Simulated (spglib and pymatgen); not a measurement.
# Zr₂P₂O₉ in C2/m

Space group C2/m (No. 12); a = 13.7583 Å, b = 6.6202 Å, c = 10.1191 Å, α = γ = 90.00°, β = 131.58°

```tsv
atom	site	symmetry	x	y	z
Zr	4i	m	0.0572	0.0000	0.9021
Zr	4i	m	0.3159	0.0000	0.3648
P	4i	m	0.4074	0.0000	0.1645
P	4i	m	0.1703	0.0000	0.5430
O	8j	1	0.3150	0.3110	0.3586
O	8j	1	0.4301	0.1882	0.1047
O	4i	m	0.4843	0.0000	0.3659
O	4i	m	0.2676	0.0000	0.0969
O	4i	m	0.2728	0.0000	0.5252
O	4i	m	0.0345	0.0000	0.3583
O	4i	m	0.1140	0.0000	0.1564
```

### Question
Do the factor-group analysis of the Γ-point phonons.

### Answer
Point group 2/m, 26 atoms in the primitive cell, 78 modes. Γ = 24Ag + 15Bg + 15Au + 24Bu. Acoustic: Au + 2Bu. IR active: 14Au + 22Bu. Raman active: 24Ag + 15Bg. Silent: none. (Labels as in phonopy's character tables, standard setting.)

### Question
Which tensor components does the point group allow?

### Answer
| Item | Value |
|---|---|
| Point group | 2/m |
| Centre of inversion | yes |
| Chiral (Sohncke) group | no |
| Spontaneous polarisation | forbidden |
| Dielectric tensor | 4 independent; non-zero ε11, ε22, ε33, ε13 |
| Piezoelectric tensor | all zero |
| Elastic tensor | 13 independent; non-zero C11, C12, C13, C15, C22, C23, C25, C33, C35, C44, C46, C55, C66 |

(Cartesian frame: b along y, a along x; Voigt indices.)

Structure: Materials Project mp-560358, relaxed with DFT. Worked out with spglib and pymatgen to 0.01 Å.
